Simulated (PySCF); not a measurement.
Gas-phase reaction: 4 SF₂ → SF₅ + 3 SF

Method: PySCF energies (xtb for GFN2) plus ideal-gas RRHO corrections (1 bar). 'Table' is the NASA 1993 thermochemical table (part measured, part estimated). After a fit of one offset per element over all species, the range-separated, M06-2X, PBE0/def2-QZVP and CCSD(T)/def2-TZVPP enthalpies, where run, lie to one side of the table for SF₅ (+45 kJ/mol): a fault of the table's entry, another state or a shared error of the levels is possible; this was not checked at source. † marks an energy on the PBE0/def2-TZVP geometry and frequencies; other levels use their own. MP2 and CCSD(T) freeze the core. Open shells (unrestricted): SF₅ (multiplicity 2), SF (multiplicity 2, electronic degeneracy 4); the rest are closed-shell singlets. GFN2 has no spin-polarisation term. Spin-orbit splitting is ignored; it lowers the true energy and changes the entropy of SF. B3LYP is the form with VWN-RPA correlation. MP2 isn't extrapolated to the basis-set limit; its ΔH°(298 K) is 297.7 kJ in def2-SVP and 308.1 kJ in def2-TZVPP. CCSD(T) isn't extrapolated to the basis-set limit. The harmonic model lacks anharmonicity and excited electronic states, which grow with temperature; levels with a mode under 35 cm⁻¹ are left out. The table's entry may be an old estimate for SF₂, SF₅, SF (not checked at source).

```csv
level,"ΔH°(298 K), kJ",minus table,"ΔG°(800 K), kJ"
table,317.1,-,352.5
B3LYP/def2-TZVP†,312.8,-4.3,341.6
BLYP/def2-TZVP†,326.5,9.4,355.4
CCSD(T)/def2-SVP†,308.7,-8.4,337.5
GFN2-xTB,48.4,-268.7,55.7
M06-2X/def2-TZVP†,332.9,15.8,361.7
MP2/def2-TZVPP†,308.1,-9.0,336.9
PBE/def2-TZVP†,306.9,-10.2,335.7
PBE0/def2-QZVP†,292.2,-24.9,321.0
r2SCAN/def2-TZVP†,248.2,-68.9,277.1
```
